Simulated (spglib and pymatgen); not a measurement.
```cif
data_I36Rh3Tb21
_chemical_formula_sum 'Tb21 Rh3 I36'
_space_group_name_H-M_alt 'R-3 :H'
_space_group_IT_number 148
_space_group_name_Hall '-R 3'
_cell_length_a 15.64625
_cell_length_b 15.64625
_cell_length_c 10.92409
_cell_angle_alpha 90.000
_cell_angle_beta 90.000
_cell_angle_gamma 120.000
loop_
_atom_site_label
_atom_site_type_symbol
_atom_site_symmetry_multiplicity
_atom_site_Wyckoff_symbol
_atom_site_fract_x
_atom_site_fract_y
_atom_site_fract_z
_atom_site_occupancy
Tb1 Tb 3 b 0.00000 0.00000 0.50000 1
Tb2 Tb 18 f 0.15859 0.04328 0.13805 1
Rh1 Rh 3 a 0.00000 0.00000 0.00000 1
I1 I 18 f 0.12783 0.17735 0.33847 1
I2 I 18 f 0.31580 0.23575 0.00828 1
```

Q: List the strongest reflections for neutron radiation (λ = 1.5401 Å).

A: Simulated powder pattern, neutron, λ = 1.5401 Å (kinematic, ideal powder, no thermal factors, coherent scattering alone; the 30 strongest lines at most, above 1 %, up to 2θ = 90°):

```csv
2θ (°),I/Imax (%),hkl
10.39,12,(1 0 -1 1)
11.30,26,(1 1 -2 0)
25.03,7.3,(1 3 -4 1)+(4 -3 -1 1)
26.98,6.7,(2 -1 -1 3)+(1 1 -2 3)
28.80,100,(4 -1 -3 2)+(3 1 -4 2)
33.12,8.5,(5 -3 -2 2)+(2 3 -5 2)
34.05,4.7,(0 5 -5 1)
35.98,5.6,(2 4 -6 1)+(6 -4 -2 1)
36.99,5.0,(5 0 -5 2)
38.80,4.3,(6 -2 -4 2)+(4 2 -6 2)
40.80,48,(1 3 -4 4)+(4 -3 -1 4)
41.58,48,(5 2 -7 0)
48.80,5.5,(7 -5 -2 3)+(5 2 -7 3)
50.04,8.4,(0006)
51.36,31,(2 6 -8 2)+(8 -6 -2 2)
53.63,4.9,(6 3 -9 0)+(3 6 -9 0)
57.15,4.4,(7 1 -8 3)+(8 -7 -1 3)
59.56,6.5,(5 -1 -4 6)+(1 4 -5 6)
59.66,25,(8 -2 -6 4)+(6 2 -8 4)
59.76,6.3,(9 -6 -3 3)+(6 3 -9 3)
63.26,4.4,(3 7 -10 2)+(10 -7 -3 2)
67.03,32,(5 2 -7 6)+(7 -5 -2 6)
68.13,36,(9 1 -10 2)+(11 -6 -5 2)
73.74,11,(4 -1 -3 8)+(1 8 -9 5)
75.33,28,(6 5 -11 4)+(10 -9 -1 4)
75.86,15,(3 9 -12 0)+(9 3 -12 0)
76.39,5.9,(3 6 -9 6)+(6 3 -9 6)
80.58,5.8,(11 -6 -5 5)+(9 1 -10 5)
86.59,5.5,(1 4 -5 9)+(0 11 -11 4)
88.39,9.4,(2 6 -8 8)+(8 -6 -2 8)
```

Coordinates from mp-1190279 of the Materials Project (computed, not measured). By spglib and pymatgen, symprec 0.01 Å.
